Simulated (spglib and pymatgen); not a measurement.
An unreduced description of a crystal follows.

```
Ba4Sc2Cu2O9
1.0
   12.15206     8.80126    -7.90266
   -2.62981     0.48965    -7.91566
    4.03026     5.95870    -5.38020
Ba Cu O Sc
4 2 9 2
Direct
  0.49986   0.82945   0.88376
  0.48522   0.32213   0.91304
  0.49986   0.09329   0.35608
  0.48522   0.58597   0.38536
  0.99254   0.98021   0.63456
  0.99254   0.43521   0.63456
  0.99254   0.05029   0.41180
  0.49254   0.95771   0.13456
  0.99254   0.20771   0.63456
  0.99254   0.36513   0.85732
  0.99254   0.96362   0.12274
  0.49254   0.45771   0.13456
  0.99254   0.45180   0.14638
  0.99254   0.58789   0.41180
  0.99254   0.82753   0.85732
  0.99254   0.20771   0.13456
  0.99254   0.70771   0.13456
```

### Question
Determine the space group and list the independent atoms.

### Answer
Orthorhombic, point group mmm, Pearson symbol oF68; the primitive cell holds 17 atoms. Sites, in one of the equivalent choices of origin:

Space group Fmmm (No. 69); a = 8.286 Å, b = 8.355 Å, c = 15.905 Å, α = β = γ = 90.00°

| atom | site | symmetry | x | y | z |
|---|---|---|---|---|---|
| Ba | 16n | .m. | 0.2537 | 0.0000 | 0.1319 |
| Sc | 8c | 2/m.. | 0.0000 | 0.2500 | 0.2500 |
| Cu | 8h | m2m | 0.0000 | 0.2725 | 0.0000 |
| O | 16m | m.. | 0.0000 | 0.2312 | 0.1114 |
| O | 8i | mm2 | 0.0000 | 0.0000 | 0.2559 |
| O | 8f | 222 | 0.2500 | 0.2500 | 0.2500 |
| O | 4b | mmm | 0.5000 | 0.5000 | 0.5000 |

Coordinates from mp-1228084 of the Materials Project (computed, not measured). (spglib and pymatgen; tolerance 0.01 Å.)
